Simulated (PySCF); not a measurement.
SMILES C(C(=O)O)CC(C)(C)C (GFN2-xTB optimised geometry):

```
23

C      1.380     0.771    -1.208
C      0.830     0.010     0.000
C      1.383     0.626     1.285
C      1.287    -1.452    -0.084
C     -0.710     0.010     0.000
C     -1.388     1.384     0.000
C     -1.285     2.127     1.305
O     -0.958     3.278     1.426
O     -1.656     1.379     2.354
H      0.929     0.409    -2.130
H      1.189     1.837    -1.120
H      2.456     0.631    -1.277
H      1.147     1.685     1.344
H      2.466     0.525     1.312
H      0.972     0.126     2.159
H      0.903    -2.023     0.758
H      0.931    -1.914    -1.002
H      2.372    -1.512    -0.071
H     -1.062    -0.546     0.871
H     -1.047    -0.523    -0.892
H     -2.456     1.233    -0.178
H     -0.999     2.023    -0.791
H     -1.593     1.896     3.171
```

Level of theory: CAM-B3LYP/def2-SVP in PySCF 2.14.0.

Task: What are the frontier orbital energies and the dipole moment?

Result: HOMO-2 -10.31 eV, HOMO-1 -10.15 eV, HOMO -9.16 eV, LUMO 1.73 eV, LUMO+1 2.34 eV; dipole moment 1.72 D.

Meta-Löwdin charges at CAM-B3LYP/def2-SVP: C1 -0.29, C2 0.08, C3 -0.30, C4 -0.29, C5 -0.16, C6 -0.21, C7 0.52, O8 -0.46, O9 -0.45, H10 0.09, H11 0.09, H12 0.09, H13 0.10, H14 0.09, H15 0.09, H16 0.09, H17 0.09, H18 0.09, H19 0.09, H20 0.09, H21 0.12, H22 0.11, H23 0.33.
